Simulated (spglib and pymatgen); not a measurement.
```yaml
crystal:
  lattice:
    - [3.51010, -1.89989, 0.00000]
    - [3.51010, 1.89989, 0.00000]
    - [-1.67956, 0.00000, 10.18563]
  atoms:
    - { symbol: Tb, position: [0.40635, 0.40635, 0.14304] }
    - { symbol: Tb, position: [0.59365, 0.59365, 0.85696] }
    - { symbol: C, position: [0.08746, 0.08746, 0.03647] }
    - { symbol: C, position: [0.91254, 0.91254, 0.96353] }
    - { symbol: Br, position: [0.20400, 0.20400, 0.67233] }
    - { symbol: Br, position: [0.79600, 0.79600, 0.32767] }
```

**Question.** Write the same structure as an XYZ file.

**Answer.** 
```xyz
6
Lattice="3.5101 -1.8999 0.0000 3.5101 1.8999 0.0000 -1.6796 0.0000 10.1856" Properties=species:S:1:pos:R:3 pbc="T T T"
Tb     2.6124     0.0000     1.4570
Tb     2.7282     0.0000     8.7287
C      0.5527     0.0000     0.3715
C      4.7879     0.0000     9.8142
Br     0.3029     0.0000     6.8481
Br     5.0377     0.0000     3.3375
```

The structure is the DFT-relaxed one (GGA, GGA+U or r2SCAN) of Materials Project entry mp-1025023. Analysis: spglib and pymatgen, 0.01 Å.
